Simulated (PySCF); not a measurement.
Gas-phase reaction: BF(OH)₂ + BF₃ → BF₃.H₂O + BOF

Method: PySCF energies plus ideal-gas RRHO corrections (1 bar). † marks an energy on the PBE0/def2-TZVP geometry and frequencies; other levels use their own. 6-31G* has spherical d functions here. All species are closed-shell singlets. B3LYP is the form with VWN-RPA correlation. Adducts (BF₃.H₂O) have no counterpoise correction, and HF, PBE, BLYP, B3LYP and PBE0 lack dispersion. BF(OH)₂, BF₃.H₂O: computed as isolated molecules; such fragments, hydroxides, amides, oligomers or adducts are transient or little studied in the gas.

| level | ΔH°(298 K), kJ |
|---|---|
| B3LYP/6-31G* | 194 |
| M06-2X/def2-TZVP† | 204 |
| PBE/def2-SVP | [?] |
| PBE0/def2-SVP† | [?] |
| PBE0/def2-TZVP | 206 |

**Question.** Complete the blanks.

**Answer.** 
- PBE/def2-SVP, ΔH°(298 K), kJ: 186
- PBE0/def2-SVP†, ΔH°(298 K), kJ: 202
